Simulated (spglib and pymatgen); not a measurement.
**ErOF: a form to analyse**

Space group R-3m, hexagonal axes (No. 166); a = b = 3.7438 Å, c = 18.6455 Å, α = β = 90.00°, γ = 120.00°

| atom | site | symmetry | x | y | z |
|---|---|---|---|---|---|
| Er | 6c | 3m | 0.0000 | 0.0000 | 0.2586 |
| O | 6c | 3m | 0.0000 | 0.0000 | 0.3787 |
| F | 6c | 3m | 0.0000 | 0.0000 | 0.1305 |

Question: Which lines does a powder of this crystal give with neutron radiation (λ = 1.5401 Å)?

Answer: Simulated powder pattern, neutron, λ = 1.5401 Å (kinematic, ideal powder, no thermal factors, coherent scattering alone; the 30 strongest lines at most, above 1 %, up to 2θ = 90°):

```json
[
 {"2θ (°)": "28.69", "I/Imax (%)": "12", "hkl": "(0006)"},
 {"2θ (°)": "29.13", "I/Imax (%)": "42", "hkl": "(0 1 -1 2)"},
 {"2θ (°)": "33.63", "I/Imax (%)": "7.4", "hkl": "(1 0 -1 4)"},
 {"2θ (°)": "43.64", "I/Imax (%)": "3.8", "hkl": "(0009)"},
 {"2θ (°)": "43.94", "I/Imax (%)": "6.1", "hkl": "(1 0 -1 7)"},
 {"2θ (°)": "48.02", "I/Imax (%)": "91", "hkl": "(0 1 -1 8)"},
 {"2θ (°)": "48.58", "I/Imax (%)": "100", "hkl": "(1 1 -2 0)"},
 {"2θ (°)": "56.90", "I/Imax (%)": "11", "hkl": "(1 0 -1 10)"},
 {"2θ (°)": "57.40", "I/Imax (%)": "20", "hkl": "(1 1 -2 6)"},
 {"2θ (°)": "57.65", "I/Imax (%)": "13", "hkl": "(2 0 -2 2)"},
 {"2θ (°)": "59.42", "I/Imax (%)": "1.3", "hkl": "(0 0 0 12)"},
 {"2θ (°)": "60.39", "I/Imax (%)": "2.7", "hkl": "(0 2 -2 4)"},
 {"2θ (°)": "67.34", "I/Imax (%)": "12", "hkl": "(1 1 -2 9)"},
 {"2θ (°)": "67.57", "I/Imax (%)": "3.1", "hkl": "(0 2 -2 7)"},
 {"2θ (°)": "70.71", "I/Imax (%)": "51", "hkl": "(2 0 -2 8)"},
 {"2θ (°)": "76.56", "I/Imax (%)": "3.5", "hkl": "(0 0 0 15)"},
 {"2θ (°)": "77.38", "I/Imax (%)": "3.2", "hkl": "(0 1 -1 14)"},
 {"2θ (°)": "78.02", "I/Imax (%)": "7.1", "hkl": "(0 2 -2 10)"},
 {"2θ (°)": "78.66", "I/Imax (%)": "17", "hkl": "(1 2 -3 2)"},
 {"2θ (°)": "80.19", "I/Imax (%)": "5.4", "hkl": "(1 1 -2 12)"},
 {"2θ (°)": "81.04", "I/Imax (%)": "3.7", "hkl": "(2 1 -3 4)"},
 {"2θ (°)": "87.53", "I/Imax (%)": "4.6", "hkl": "(2 1 -3 7)"},
 {"2θ (°)": "89.20", "I/Imax (%)": "28", "hkl": "(1 0 -1 16)"}
]
```

The structure is the DFT-relaxed one (GGA, GGA+U or r2SCAN) of Materials Project entry mp-1072193. Worked out with spglib and pymatgen to 0.01 Å.
